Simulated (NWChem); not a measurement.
# C3H4ClF; SMILES C1(F)(CC1)Cl

Results from NWChem. Medium grid unless said otherwise, to which SCAN and Minnesota functionals are sensitive. Coordinates come from a B3LYP/6-31G* (spherical d) optimisation. Hybrids' shares of exact exchange are those that their runs print; pure functionals count as 0. The functionals differ in more than this share.

```csv
row,share of exact exchange,orbital gap (eV)
PBE/def2-SVP,0.00,6.22
r2SCAN/def2-SVP,0.00,6.83
TPSSh/def2-SVP,0.10,7.51
B3LYP/def2-SVP,0.20,8.27
PBE0/def2-SVP,0.25,8.79
Hartree-Fock/def2-SVP,1.00,withheld
```

**Question.** Fit a straight line of the last column on the one before it, predict the withheld value, and compare with the run.

**Answer.** 
1. Means of the 5 shown rows: x = 0.110, y = 7.524. Slope Σ(x − x̄)(y − ȳ)/Σ(x − x̄)² = 0.4643/0.05200 = 8.929; intercept 6.542.
2. The shown rows scatter about the line by 0.198 (root mean square); the largest residual is -0.32, at PBE/def2-SVP.
3. At x = 1.00 (Hartree-Fock/def2-SVP; beyond the shown range) the line gives 15.47.
4. The run gives 16.16, +0.69 from the line, 3.5 times the scatter.
